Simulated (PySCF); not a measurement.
Gas-phase reaction: C4H6 (butadiene) + 2 H2 = 2 C2H5

Method: PySCF energies plus ideal-gas RRHO corrections (1 bar). 'Table' is the NASA 1993 thermochemical table (part measured, part estimated). † marks an energy on the PBE0/def2-TZVP geometry and frequencies; other levels use their own. CCSD(T) freezes the core. 6-31G* has spherical d functions here. Open shells (unrestricted): C2H5 (multiplicity 2); the rest are closed-shell singlets. B3LYP is the form with VWN-RPA correlation. CCSD(T) isn't extrapolated to the basis-set limit. The table's entry may be an old estimate for C2H5 (not checked at source).

| level | ΔH°(298 K), kJ |
|---|---|
| table | 127.3 |
| B3LYP/def2-TZVP† | 112.6 |
| CCSD(T)/def2-TZVPP† | ___ |
| HF/6-31G* | -24.6 |
| M06-2X/def2-TZVP† | ___ |
| ωB97M-V/def2-TZVP† | ___ |

Task: Some entries are withheld; supply them.

Result: 
- CCSD(T)/def2-TZVPP†, ΔH°(298 K), kJ: 122.0
- M06-2X/def2-TZVP†, ΔH°(298 K), kJ: 123.0
- ωB97M-V/def2-TZVP†, ΔH°(298 K), kJ: 116.6
